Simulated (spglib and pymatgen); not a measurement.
## CeSnPd in Pnma

Space group Pnma (No. 62); a = 7.548 Å, b = 4.740 Å, c = 7.972 Å, α = β = γ = 90.00°

| atom | site | symmetry | x | y | z |
|---|---|---|---|---|---|
| Ce | 4c | .m. | 0.0131 | 0.2500 | 0.2955 |
| Sn | 4c | .m. | 0.1873 | 0.2500 | 0.9128 |
| Pd | 4c | .m. | 0.2054 | 0.7500 | 0.0830 |

All Pd atoms are moved by 0.15 Å along [001], the rest is kept.

Problem. Which space group has the crystal after this change?

Solution. Orthorhombic, point group mm2 (order 4, from 8), Pearson symbol oP12. (No energy is implied.) Sites in one of the equivalent settings:

Space group Pmn2₁ (No. 31); a = 4.7401 Å, b = 7.5482 Å, c = 7.9717 Å, α = 90.00°, β = 90.00°, γ = 90.00°

```
atom  site  symmetry       x       y       z
----  ----  --------  ------  ------  ------
Ce      2a       m..  0.0000  0.7631  0.2955
Ce      2a       m..  0.0000  0.2631  0.2045
Sn      2a       m..  0.0000  0.4373  0.5872
Sn      2a       m..  0.5000  0.0627  0.4128
Pd      2a       m..  0.5000  0.4554  0.3982
Pd      2a       m..  0.0000  0.0446  0.5642
```

The structure is the DFT-relaxed one (GGA, GGA+U or r2SCAN) of Materials Project entry mp-21490. Worked out with spglib and pymatgen to 0.01 Å.
